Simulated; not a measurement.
## How many bands does the GW gap of PdS2 (layers cut from the bulk crystal) need?

Aim: see how the G0W0 gap of PdS2 (layers cut from the bulk crystal) on PBEsol moves with empty bands and screening cutoff, and what each rung costs.

Calculated with an electronic-structure code; G0W0 on PBEsol, plane waves, PAW.

### Step 1. Starting point

The cell holds 6 atoms: 4 S and 2 Pd. Cell: a = 5.359 Å, b = 5.474 Å, c = 25.800 Å, α = 90.0°, β = 90.0°, γ = 90.0°. It derives from PdS2. Vacuum lies along c.

The structure was relaxed with PBEsol-D3(BJ). The runs that relaxed it are not among those shown. The default PAW set here is soft_2. Its files were made with PBE. The Coulomb interaction is cut off across the vacuum.

### Step 2. 254 empty bands, screening to 28 eV

G0W0 replaces the xc potential by the self-energy, built once from these orbitals. Only a window of levels is corrected, while the sums run over the empty bands that the input names.

Contents of input.yaml:

```yaml
crystal:
  lattice:
    - [5.3589725891, 0.0, 0.0]
    - [0.0, 5.4735729387, 0.0]
    - [0.0, 0.0, 25.8]
  atoms:
    - { symbol: S, position: [0.396071187, 0.8882803099, 0.4748556201] }
    - { symbol: S, position: [0.103928813, 0.3882803099, 0.4748556201] }
    - { symbol: Pd, position: [0.5, 0.5, 0.5] }
    - { symbol: Pd, position: [0.0, 0.0, 0.5] }
    - { symbol: S, position: [0.603928813, 0.1117196901, 0.5251443799] }
    - { symbol: S, position: [0.896071187, 0.6117196901, 0.5251443799] }
  periodic: [true, true, false]
kpoints:
  mp_grid: { grid: [2, 2, 1] }
hamiltonian:
  xc: pbesol
scf:
  occupations: { method: fixed }
gw:
  n_empty_bands: 254
  ecut_chi: 28
  qp_bands: [v2, c2]
  qp_kpoints: band_edges
  screening: { model: contour_deformation }
```

Launch:

```console
dft run input.yaml --threads 4 --pin off --max-ram 17510MiB --backend cpu --events-out ev --progress --plain --runs-dir out
```

Numbers of over 12 decimals in the logs are rounded to 6 here.

Output:

```text
Engine: dft, aarch64-unknown-linux-gnu
Pseudopotentials: kind: paw
Pseudopotential: S, paw, valence charge 6, recommended cutoff 420 eV (normal), S.paw
Pseudopotential: Pd, paw, valence charge 18, recommended cutoff 420 eV (normal), Pd.paw
Functional definition: PBEsol
  exchange = pbesol_x
  correlation = pbesol_c
Crystal: 6 atoms, lattice volume = 756.784 Å³
Basis set: ecut = 420 eV, 14725 PW (Γ)
Bands: 36, of which v1, the nominal top of the filled ones, is band 30 counted from 1 (29 counted from 0)
Symmetry: 4 space group operations
Space group: P21/c (ITA 14), of the structure as read, at distance tolerance 9.1e-5 Å
k-points: 4
Non-local potential: S, projectors of the file, l = 0: 2, l = 1: 2, l = 2: 2
Non-local potential: Pd, projectors of the file, l = 0: 2, l = 1: 2, l = 2: 2, l = 3: 1
PAW form: soft (Blöchl's): semilocal exchange-correlation on the pseudo side does not see the compensation charge
PAW frozen core: S, regenerated for the run's functional, and the local potential with it (the file was generated under x = pbe(κ = 0.804, μ = 0.219515), c = pbe(β = 0.066725))
PAW frozen core: Pd, regenerated for the run's functional, and the local potential with it (the file was generated under x = pbe(κ = 0.804, μ = 0.219515), c = pbe(β = 0.066725))
PAW one-centre angular grid: S, 110 points (default); XC on 64 Gauss nodes
PAW one-centre angular grid: Pd, 590 points (default); XC on 64 Gauss nodes
Initial density: superposition of atomic densities (neutral atoms: chi_scale 0, normalization atom), corrected by the library's trained network
Initial wavefunctions: pseudopotential atomic-orbital guess
Functional: x = pbesol(κ = 0.804, μ = 0.123457), c = pbesol(β = 0.046)
SCF iter   1: F=—  HF=-17354.534379 eV  |F-HF|=—  |Δ(HF+E_count)|=         —  Δρ=3.41e-3  dr2=8.24e-2  ethr=1.77e-3  ⟨swp⟩=7.5  Hψ=780  notcnv=0  defer=16
preconditioner: auto → Resta (q_TF=auto, 1.788 Å⁻¹)  ε∞=2.1  [insulator: Δε(μ)=1.428 eV  Ē_g=8.357 eV  n_scr=78 (ndim 8)  ℏωp=9.0 eV  f_vac=0.806  ε∞_Penn≈2.1  vacuum switching on, ρ_ref=5.1e-3 e/Å³]
SCF iter   2: F=—  HF=-17354.527918 eV  |F-HF|=—  |Δ(HF+E_count)|=   6.46e-3  Δρ=2.20e-3  dr2=4.36e-2  ethr=1.37e-4  ⟨swp⟩=3.0  Hψ=361  notcnv=0  defer=16
SCF iter   3: F=—  HF=-17354.520474 eV  |F-HF|=—  |Δ(HF+E_count)|=   7.44e-3  Δρ=8.82e-4  dr2=3.67e-3  ethr=7.26e-5  ⟨swp⟩=3.0  Hψ=276  notcnv=0  defer=16
SCF iter   4: F=—  HF=-17354.520610 eV  |F-HF|=—  |Δ(HF+E_count)|=   1.36e-4  Δρ=2.59e-4  dr2=2.57e-4  ethr=6.12e-6  ⟨swp⟩=3.8  Hψ=301  notcnv=0  defer=16
SCF iter   5: F=—  HF=-17354.520747 eV  |F-HF|=—  |Δ(HF+E_count)|=   1.37e-4  Δρ=3.62e-5  dr2=5.78e-6  ethr=4.28e-7  ⟨swp⟩=3.2  Hψ=311  notcnv=0  defer=16
SCF iter   6: F=—  HF=-17354.520755 eV  |F-HF|=—  |Δ(HF+E_count)|=   7.77e-6  Δρ=8.36e-6  dr2=4.37e-7  ethr=9.64e-9  ⟨swp⟩=3.8  Hψ=350  notcnv=0  defer=16
SCF iter   7: F=-17354.520755 eV  HF=-17354.520755 eV  |F-HF|=2.69e-8  |Δ(HF+E_count)|=   1.13e-7  Δρ=2.08e-6  dr2=1.85e-8  ethr=1.67e-10  ⟨swp⟩=22.5  Hψ=804  notcnv=0
SCF 1 converged in 7 iterations: F = -17354.520755 eV  dr2 = 1.85e-8
  greatest PAW one-centre occupation: 0.999 electrons in one spin orbital (limit 2), on the Pd atom at site 3 (counted from 0), in its partial waves of l = 0
NSCF: frozen V_eff on 4 k-points
G₀W₀ screening: q 1/4
[... further progress lines ...]
SCF converged after 7 iterations
Free energy (F): -17354.520755 eV
Harris-Foulkes:  -17354.520755 eV  (|F-HF|=2.69e-8)
Internal energy: -17354.520755 eV  (E = F + TS)
E sigma→0 (E₀):  -17354.520755 eV
Fermi energy:    -5.647949 eV
--- Per-component energies (eV) ---
  E_band       = -1495.925629
  E_kinetic    = 1455.306788
  E_local      = -69078.860019  (includes V_loc(G=0)·N_el)
  E_nonlocal   = 552.391133
  E_hartree    = 33512.468308
  E_xc         = -718.885543
  E_vxc        = -770.432032  (∫ρ·V_xc dr)
  E_paw        = -9706.202231  (= ΣΔE_a)
  E_vpaw       = -679.259798  (= ΣTr[D̂ρ^β])
  E_aug_tail   = 0.000397  (compensation charges beyond the density's cutoff)
  E_ewald      = 26628.407566
  E_core_change = 0.852845  (= ΣΔE_core)
  E_smearing   = -0.000000  (= −TS)
  E_closure    = 0.000000  (closes the sum)
  Σ components = -17354.520755   (vs F -17354.520755, Δ=0.00e0)
--- Band table (eV) ---
  k-point 0: bands = [... 26 lower, -7.2454, -6.5751, -6.5305, -5.6479, -3.4588, -3.2371, -2.9889, -2.3029, ... 2 higher]
  k-point 1: bands = [... 26 lower, -6.9922, -6.9922, -5.9350, -5.9350, -3.7460, -3.7460, -3.0147, -3.0147, ... 2 higher]
  k-point 2: bands = [... 26 lower, -7.1797, -7.1797, -5.8176, -5.8176, -3.9309, -3.9309, -2.5044, -2.5044, ... 2 higher]
  k-point 3: bands = [... 26 lower, -7.0457, -7.0457, -6.5534, -6.5534, -4.2861, -4.2861, -2.1539, -2.1539, ... 2 higher]
--- G₀W₀: contour deformation, 7 samples at zero and on the imaginary axis and 1 off it, 4 q-points, 254 empty bands' worth ---
  eigenvalues of the whole cell's RPA ε∞ on this k-mesh (on a slab, of 1 + 4πα/V) = 1.1155, 3.2979, 3.4507; static W/v taken at q = 0 is 0.524342
  gw.qp_kpoints: band_edges: 4 of 4 stored k-points solved, in 1 pass; an edge of the gap read off the rows below is read off those points alone
  `?` marks the rows in doubt; gw_qp.tsv's column doubts and the gw_qp event give each row's grounds
    ik  band        ε_KS         Σx   Σc(E_QP)       V_xc       Z   E_QP_lin       E_QP  E_QP is
     0    29     -6.5305   -26.9899     4.1929   -22.6920  0.6806    -6.6360    -6.6355  root
     0    30     -5.6479   -23.6768     3.4024   -20.2219  0.6941    -5.7005    -5.7003  root
     0    31     -3.4588   -18.8671    -2.4832   -22.4426  0.6964    -2.2971    -2.3665  root
     0    32     -3.2371    -9.6762    -3.9528   -14.7183  0.7016    -2.0678    -2.1478  root
     1    29     -5.9350   -21.8895     3.0918   -18.7806  0.6974    -5.9520    -5.9520  root
     1    30     -5.9350   -21.8895     3.0918   -18.7806  0.6974    -5.9520    -5.9520  root
     1    31     -3.7460   -16.4514    -2.9142   -20.5097  0.7045    -2.5165    -2.6019  root
     1    32     -3.7460   -16.4514    -2.9142   -20.5097  0.7045    -2.5165    -2.6019  root
     2    29     -5.8176   -22.7395     3.1815   -19.5468  0.6976    -5.8288    -5.8288  root
     2    30     -5.8176   -22.7395     3.1815   -19.5468  0.6976    -5.8288    -5.8288  root
     2    31     -3.9309   -15.1817    -2.9249   -19.2276  0.7075    -2.7367    -2.8099  root
     2    32     -3.9309   -15.1817    -2.9249   -19.2276  0.7075    -2.7367    -2.8099  root
     3    29     -6.5534   -18.0241     2.7759   -15.1895  0.6855    -6.6123    -6.6121  root
     3    30     -6.5534   -18.0241     2.7759   -15.1895  0.6855    -6.6123    -6.6121  root
     3    31     -4.2861   -19.5119    -2.6471   -23.3973  0.7047    -2.9412    -3.0478  root ?
     3    32     -4.2861   -19.5119    -2.6471   -23.3973  0.7047    -2.9412    -3.0478  root ?
```

Run time: 40 s. Hardware: 4 threads of Arm Neoverse V1, shared host; peak memory 2.5 GiB; 2.6 min of CPU time.

Reading the cycles: dr2 is the Hartree energy of the density residual (eV), the measure of convergence; HF is the Harris–Foulkes estimate of the energy, which meets the free energy F at convergence.

This step gave:

```
bands summed                                 : 284
plane waves in the screening matrix          : 267
q-points in the mesh                         : 4
G0W0 gap on the mesh                         : 2.653 eV
k of the valence top                         : 0, 0, 0
k of the conduction bottom                   : -0.5, -0.5, 0
starting gap on the mesh                     : 1.362 eV
Z at the valence top                         : 0.6941
Z at the conduction bottom                   : 0.7047
least direct G0W0 gap on the computed points : 3.019 eV
```

The gap on the mesh goes from 1.36 eV to 2.65 eV, a correction of +1.29 eV. The program marks an edge row as in doubt. Between the two edge states, bare exchange in place of the xc potential would open the gap by 7.34 eV, and correlation takes back 6.05 eV.

### Step 3. 607 empty bands, screening to 50 eV

Bands and screening cutoff are moved together, since each hides the error of the other.

Changes to input.yaml since step 2:

```diff
@@ -19,5 +19,6 @@
   occupations: { method: fixed }
+  convergence: { dr2_threshold: 1.0e-10 }
 gw:
-  n_empty_bands: 254
-  ecut_chi: 28
+  n_empty_bands: 607
+  ecut_chi: 50.0
   qp_bands: [v2, c2]
```

Output:

```text
[...]
Crystal: 6 atoms, lattice volume = 756.784 Å³
Basis set: ecut = 420 eV, 14725 PW (Γ)
Bands: 36, of which v1, the nominal top of the filled ones, is band 30 counted from 1 (29 counted from 0)
[... 1 set-up line left out ...]
[...]
k-points: 4
[...]
SCF iter   1: F=—  HF=-17354.534379 eV  |F-HF|=—  |Δ(HF+E_count)|=         —  Δρ=3.41e-3  dr2=8.24e-2  ethr=1.77e-3  ⟨swp⟩=7.5  Hψ=780  notcnv=0  defer=16
[...]
SCF iter   9: F=-17354.520755 eV  HF=-17354.520755 eV  |F-HF|=2.91e-11  |Δ(HF+E_count)|=   1.05e-9  Δρ=6.21e-8  dr2=2.39e-11  ethr=1.00e-12  ⟨swp⟩=23.8  Hψ=861  notcnv=0
SCF 1 converged in 9 iterations: F = -17354.520755 eV  dr2 = 2.39e-11
[...]
NSCF: frozen V_eff on 4 k-points
WARN: eigensolver did not converge (k=2): 2 band(s) unlocked after 6 eigensolves, warm-restarted (20 sweeps on the last) at ethr=1.35e-11 eV (storage-precision floor; scheduled 1.00e-12 eV) (lowest unlocked band 640, counted from 0; max residual 3.38e-4 eV among the unlocked bands, 3.38e-4 eV over every band; other slots of this pass that fall short are told together in one closing line; warning suppressed until the next SCF loop or pass starts)
G₀W₀ screening: q 1/4
[... further progress lines ...]
SCF converged after 9 iterations
Free energy (F): -17354.520755 eV
[...]
Internal energy: -17354.520755 eV  (E = F + TS)
E sigma→0 (E₀):  -17354.520755 eV
Fermi energy:    -5.647866 eV
[...]
--- Band table (eV) ---
[...]
band pass: the eigensolver left bands unlocked in 1 slot; of largest residual, k=2: 1 band unlocked, the lowest band 641 (counted from 1), max residual 2.36e-4 eV over all its bands; `*` marks the rows of those k-points, and any row can be off: every row's sums read bands of every k-point
  bands read: the sum over 637 bands ends inside a degenerate multiplet in 3 slots, whose members it reads at an even weight; the widest, k=1: bands 637 to 638 (counted from 1) at 1/2 each
[...]
0    29     -6.5304   -26.9898     4.0884   -22.6919  0.6753    -6.7420    -6.7399  root
     0    30     -5.6479   -23.6768     3.2587   -20.2219  0.6876    -5.8458    -5.8441  root
     0    31     -3.4587   -18.8672    -2.6454   -22.4426  0.6889    -2.4834    -2.5287  root
     0    32     -3.2370    -9.6763    -4.1490   -14.7183  0.6971    -2.2959    -2.3440  root
     1    29     -5.9349   -21.8895     2.9321   -18.7807  0.6902    -6.1130    -6.1116  root
     1    30     -5.9349   -21.8895     2.9321   -18.7807  0.6902    -6.1130    -6.1116  root
     1    31     -3.7459   -16.4514    -3.1127   -20.5097  0.6976    -2.7504    -2.8003  root
     1    32     -3.7459   -16.4514    -3.1127   -20.5097  0.6976    -2.7504    -2.8003  root
     2    29     -5.8175   -22.7396     3.0358   -19.5468  0.6903    -5.9755    -5.9744  root *
     2    30     -5.8175   -22.7396     3.0358   -19.5468  0.6903    -5.9755    -5.9744  root *
     2    31     -3.9309   -15.1817    -3.1243   -19.2276  0.7009    -2.9603    -3.0093  root *
     2    32     -3.9309   -15.1817    -3.1243   -19.2276  0.7009    -2.9603    -3.0093  root *
     3    29     -6.5533   -18.0241     2.5795   -15.1895  0.6782    -6.8122    -6.8083  root
     3    30     -6.5533   -18.0241     2.5795   -15.1895  0.6782    -6.8122    -6.8083  root
     3    31     -4.2860   -19.5119    -2.8336   -23.3973  0.6969    -3.1726    -3.2342  root
     3    32     -4.2860   -19.5119    -2.8336   -23.3973  0.6969    -3.1726    -3.2342  root
```

Elapsed: 3.1 min, on 4 threads; peak memory 6.1 GiB; 12 min of CPU time.

This step gave:

| Quantity | Value |
| --- | --- |
| bands summed | 637 |
| plane waves in the screening matrix | 597 |
| q-points in the mesh | 4 |
| G0W0 gap on the mesh | 2.610 eV |
| k of the valence top | 0, 0, 0 |
| k of the conduction bottom | -0.5, -0.5, 0 |
| starting gap on the mesh | 1.362 eV |
| Z at the valence top | 0.6876 |
| Z at the conduction bottom | 0.6969 |
| least direct G0W0 gap on the computed points | 2.965 eV |

Against the run with 2×2×1 mesh, 254 empty bands, screening to 28 eV, the gap moves by −0.04 eV.

### Step 4. Side by side

Times are wall times on 4 threads of Arm Neoverse V1, shared host, good to a factor of about two.

```
 mesh        files            frequency  bands summed  cutoff (eV)  start (eV)  G0W0 (eV)     time  host memory (GiB)
2×2×1  default PAW  contour deformation           284           28       1.362      2.653     40 s                2.5
2×2×1  default PAW  contour deformation           637           50       1.362      2.610  3.1 min                6.1
```

How the two edges are built up, in eV (the quasiparticle level is the starting level plus Σx plus Σc less Vxc):

| run | edge | start | Σx | Σc | Vxc | Z | QP |
| --- | --- | --- | --- | --- | --- | --- | --- |
| 284 bands | valence top | -5.65 | -23.68 | 3.40 | -20.22 | 0.69 | -5.70 |
| 284 bands | conduction bottom | -4.29 | -19.51 | -2.65 | -23.40 | 0.70 | -3.05 |
| 637 bands | valence top | -5.65 | -23.68 | 3.26 | -20.22 | 0.69 | -5.84 |
| 637 bands | conduction bottom | -4.29 | -19.51 | -2.83 | -23.40 | 0.70 | -3.23 |

### Step 5. Summary of results

```
284 bands, 28 eV : 2.653 eV
637 bands, 50 eV : 2.610 eV
mesh and start   : 2×2×1, PBEsol
```

In words: From 284 to 637 bands the gap moves by −0.04 eV while the time grows 4.7-fold. Σc changes by −0.14 eV at the valence top and −0.19 eV at the conduction bottom, so the levels themselves move more than the gap between them. Mesh or cutoff lie under what a gap needs, so these runs test behaviour and cost; their gaps are not to be quoted. The mesh in the plane is coarse for a sheet; gap and any exciton binding can still move on denser ones. The runs have no spin polarisation. For a closed low-spin shell that is the natural state; where a d or f shell is open it is a constraint, and the gap is then not the crystal's own. With d states at the gap, one-shot GW leans hard on its start. The many-body steps are scalar-relativistic: spin-orbit coupling is not in them.

[Paths, hosts, dates, memory and timing lines, banners, echoed tables and standing remarks are left out of the program output.]

[Logs are printed without paths, hosts, clocks, repeated set-up lines and the standing remarks that a program may print on its own settings, such as how far it seeks lower states.]

[Runs of the session that timed out or met a known fault of the program may be left out.]

[Cells called generated may have been cut or substituted from an entry of the Crystallography Open Database or the Materials Project.]

[Hosts, paths, dates, database ids (printed as entryN), source tags and the programs' standing remarks are cut or masked in the printed files.]
